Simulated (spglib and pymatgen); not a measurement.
## ScHCl in R-3m

Space group R-3m, hexagonal axes (No. 166); a = 3.495 Å, b = 3.495 Å, c = 27.695 Å, α = 90.00°, β = 90.00°, γ = 120.00°

```
atom  site  symmetry       x       y       z
----  ----  --------  ------  ------  ------
Sc      6c        3m  0.0000  0.0000  0.1214
H       6c        3m  0.0000  0.0000  0.1936
Cl      6c        3m  0.0000  0.0000  0.3963
```

Problem. Expand the sites to the full conventional cell.

Solution. 18 atoms, in fractional coordinates:

```csv
atom,x,y,z
Sc,0.0000,0.0000,0.1214
Sc,0.0000,0.0000,0.8786
Sc,0.3333,0.6667,0.5453
Sc,0.3333,0.6667,0.7881
Sc,0.6667,0.3333,0.2119
Sc,0.6667,0.3333,0.4547
H,0.0000,0.0000,0.1936
H,0.0000,0.0000,0.8064
H,0.3333,0.6667,0.4731
H,0.3333,0.6667,0.8603
H,0.6667,0.3333,0.1397
H,0.6667,0.3333,0.5269
Cl,0.0000,0.0000,0.3963
Cl,0.0000,0.0000,0.6037
Cl,0.3333,0.6667,0.0630
Cl,0.3333,0.6667,0.2704
Cl,0.6667,0.3333,0.7296
Cl,0.6667,0.3333,0.9370
```

The structure is the DFT-relaxed one (GGA, GGA+U or r2SCAN) of Materials Project entry mp-24081. By spglib and pymatgen, symprec 0.01 Å.
